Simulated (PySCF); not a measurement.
Gas-phase reaction: 2 CH3I → I2 + 2 CH3

Energies from PySCF, thermal terms from the rigid-rotor harmonic-oscillator model, ideal gas at 1 bar. † marks an energy on the PBE0/def2-TZVP geometry and frequencies. CCSD(T) freezes the core. Open shells (unrestricted): CH3 (multiplicity 2); the rest are closed-shell singlets. B3LYP is the form with VWN-RPA correlation. I: scalar-relativistic def2 core potential, no spin-orbit coupling. CCSD(T) isn't extrapolated to the basis-set limit.

```json
[
 {"level": "B3LYP/def2-TZVP†", "ΔH°(298 K), kJ": "[?]"},
 {"level": "BLYP/def2-TZVP†", "ΔH°(298 K), kJ": "298"},
 {"level": "CCSD(T)/def2-SVP†", "ΔH°(298 K), kJ": "315"},
 {"level": "HF/def2-TZVP†", "ΔH°(298 K), kJ": "192"},
 {"level": "M06-2X/def2-TZVP†", "ΔH°(298 K), kJ": "[?]"},
 {"level": "r2SCAN/def2-TZVP†", "ΔH°(298 K), kJ": "[?]"},
 {"level": "LDA/def2-TZVP†", "ΔH°(298 K), kJ": "402"},
 {"level": "ωB97M-V/def2-TZVP†", "ΔH°(298 K), kJ": "[?]"}
]
```

Problem. Fill in the missing entries.

Solution. 
- B3LYP/def2-TZVP†, ΔH°(298 K), kJ: 301
- M06-2X/def2-TZVP†, ΔH°(298 K), kJ: 331
- r2SCAN/def2-TZVP†, ΔH°(298 K), kJ: 295
- ωB97M-V/def2-TZVP†, ΔH°(298 K), kJ: 333
